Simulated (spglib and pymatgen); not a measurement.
A powder of BaScZn3GaO7 is hexagonal.

Simulated powder pattern, Fe Kα, λ = 1.93735 Å (kinematic, ideal powder, no thermal factors, no anomalous dispersion; the 18 strongest lines at most, above 1 %, up to 2θ = 90°):

```json
[
 {"2θ (°)": "23.27", "I/Imax (%)": "17"},
 {"2θ (°)": "35.90", "I/Imax (%)": "27"},
 {"2θ (°)": "39.23", "I/Imax (%)": "65"},
 {"2θ (°)": "41.70", "I/Imax (%)": "4.4"},
 {"2θ (°)": "42.44", "I/Imax (%)": "85"},
 {"2θ (°)": "43.22", "I/Imax (%)": "100"},
 {"2θ (°)": "44.61", "I/Imax (%)": "22"},
 {"2θ (°)": "47.57", "I/Imax (%)": "12"},
 {"2θ (°)": "49.57", "I/Imax (%)": "11"},
 {"2θ (°)": "57.40", "I/Imax (%)": "3.9"},
 {"2θ (°)": "64.53", "I/Imax (%)": "5.1"},
 {"2θ (°)": "66.76", "I/Imax (%)": "24"},
 {"2θ (°)": "69.02", "I/Imax (%)": "22"},
 {"2θ (°)": "72.75", "I/Imax (%)": "35"},
 {"2θ (°)": "74.42", "I/Imax (%)": "11"},
 {"2θ (°)": "76.11", "I/Imax (%)": "37"},
 {"2θ (°)": "84.35", "I/Imax (%)": "19"},
 {"2θ (°)": "89.16", "I/Imax (%)": "14"}
]
```

Task: Assign Miller indices and find the cell.

Result: Centring P, a = 6.286 Å, b = 6.286 Å, c = 10.209 Å, α = 90.00°, β = 90.00°, γ = 120.00°. Lines: 23.27° (1 0 -1 1), 35.90° (1 1 -2 0), 39.23° (1 0 -1 3), 41.70° (2 0 -2 0), 42.44° (1 1 -2 2), 43.22° (2 0 -2 1), 44.61° (0004), 47.57° (2 0 -2 2), 49.57° (1 0 -1 4), 57.40° (2 1 -3 1), 64.53° (3 0 -3 0), 66.76° (2 1 -3 3), 69.02° (3 0 -3 2), 72.75° (2 0 -2 5), 74.42° (2 1 -3 4), 76.11° (2 2 -4 0), 84.35° (2 0 -2 6), 89.16° (3 1 -4 3). The structure behind the pattern has space group P6₃mc (No. 186); the lines alone need not fix it.

Coordinates from mp-1192501 of the Materials Project (computed, not measured). Worked out with spglib and pymatgen to 0.01 Å.
